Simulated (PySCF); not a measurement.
Gas-phase reaction: 2 Si2H5 ⇌ c-Si3H6 + SiH4

Computed with PySCF and rigid-rotor harmonic-oscillator thermochemistry at 1 bar. † marks an energy on the PBE0/def2-TZVP geometry and frequencies. Open shells (unrestricted): Si2H5 (multiplicity 2); the rest are closed-shell singlets. Si2H5, c-Si3H6: computed as isolated molecules; such fragments, hydroxides, amides, oligomers or adducts are transient or little studied in the gas.

r2SCAN/def2-TZVP† gives ΔH°(298 K) = -144 kJ.

Q: What do PBE0/def2-QZVP†, ωB97X-V/def2-TZVP†, BLYP/def2-TZVP† give?

A: PBE0/def2-QZVP†: -152 kJ; ωB97X-V/def2-TZVP†: -168 kJ; BLYP/def2-TZVP†: -143 kJ. For scale, ΔH°(298 K) is -144 kJ at this level, -169 kJ at ωB97M-V/def2-TZVP†, and runs from -191 to -64 kJ over the 20 levels computed.
